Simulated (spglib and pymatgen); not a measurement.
A powder of ScFe₂ is hexagonal.

Simulated powder pattern, Fe Kα, λ = 1.93735 Å (kinematic, ideal powder, no thermal factors, no anomalous dispersion; the 18 strongest lines at most, above 1 %, up to 2θ = 90°):

```csv
2θ (°),I/Imax (%)
26.19,5.2
27.11,18
27.87,9.9
29.73,6.1
44.27,4.3
46.21,20
50.48,45
54.40,17
54.83,100
55.92,73
57.17,19
57.59,24
58.39,28
61.75,7.3
64.32,3.7
65.91,9.9
70.83,7.3
88.83,17
```

Task: Assign Miller indices and find the cell.

Result: Centring P, a = b = 4.9371 Å, c = 16.0885 Å, α = β = 90.00°, γ = 120.00°. Lines: 26.19° (1 0 -1 0), 27.11° (1 0 -1 1), 27.87° (0004), 29.73° (1 0 -1 2), 44.27° (1 0 -1 5), 46.21° (1 1 -2 0), 50.48° (1 0 -1 6), 54.40° (2 0 -2 1), 54.83° (1 1 -2 4), 55.92° (2 0 -2 2), 57.17° (1 0 -1 7), 57.59° (0008), 58.39° (2 0 -2 3), 61.75° (2 0 -2 4), 64.32° (1 0 -1 8), 65.91° (2 0 -2 5), 70.83° (2 0 -2 6), 88.83° (2 1 -3 6). The structure behind the pattern has space group P6₃/mmc (No. 194); the lines alone need not fix it.

The structure is the DFT-relaxed one (GGA, GGA+U or r2SCAN) of Materials Project entry mp-1190697. Analysis: spglib and pymatgen, 0.01 Å.
